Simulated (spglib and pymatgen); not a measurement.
# W(OF)2: a form to analyse

W(OF)2: orthorhombic, a = 6.5142 Å, b = 3.8813 Å, c = 7.6706 Å, α = 90.00°, β = 90.00°, γ = 90.00°.

Problem. Compute d for (-1 3 0) and (-1 -2 3) and their interplanar angle.

Solution. d(-1 3 0) = 1.269 Å, d(-1 -2 3) = 1.504 Å, angle between normals 135.7°; both lie in the zone [935].

Problem. Give the spacings of the planes (212) and (233) and the angle between them.

Solution. d(212) = 2.091 Å, d(233) = 1.088 Å, angle between normals 25.9°; both lie in the zone [-3 -2 4].

Problem. Compute d for (1 1 -1) and (3 0 -2) and their interplanar angle.

Solution. d(1 1 -1) = 3.058 Å, d(3 0 -2) = 1.890 Å, angle between normals 52.8°; both lie in the zone [-2 -1 -3].

Coordinates from mp-759764 of the Materials Project (computed, not measured). Worked out with spglib and pymatgen to 0.01 Å.
